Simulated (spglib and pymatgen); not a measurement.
## Cd₂InAgS₄ in Cm

Space group Cm (No. 8); a = 15.367 Å, b = 4.178 Å, c = 7.276 Å, α = γ = 90.00°, β = 117.56°

| atom | site | symmetry | x | y | z |
|---|---|---|---|---|---|
| Cd | 2a | m | 0.4977 | 0.0000 | 0.1722 |
| Cd | 2a | m | 0.0022 | 0.0000 | 0.6584 |
| In | 2a | m | 0.2478 | 0.0000 | 0.5905 |
| Ag | 2a | m | 0.2507 | 0.5000 | 0.0791 |
| S | 2a | m | 0.4387 | 0.5000 | 0.2706 |
| S | 2a | m | 0.4344 | 0.0000 | 0.7688 |
| S | 2a | m | 0.1885 | 0.0000 | 0.8516 |
| S | 2a | m | 0.1922 | 0.5000 | 0.3608 |

Question: List all atoms of the conventional cell.

Answer: 16 atoms, in fractional coordinates:

```tsv
atom	x	y	z
Cd	0.4977	0.0000	0.1722
Cd	0.9977	0.5000	0.1722
Cd	0.0022	0.0000	0.6584
Cd	0.5022	0.5000	0.6584
In	0.2478	0.0000	0.5905
In	0.7478	0.5000	0.5905
Ag	0.2507	0.5000	0.0791
Ag	0.7507	0.0000	0.0791
S	0.4387	0.5000	0.2706
S	0.9387	0.0000	0.2706
S	0.4344	0.0000	0.7688
S	0.9344	0.5000	0.7688
S	0.1885	0.0000	0.8516
S	0.6885	0.5000	0.8516
S	0.1922	0.5000	0.3608
S	0.6922	0.0000	0.3608
```

The structure is the DFT-relaxed one (GGA, GGA+U or r2SCAN) of Materials Project entry mp-1226962. (spglib and pymatgen; tolerance 0.01 Å.)
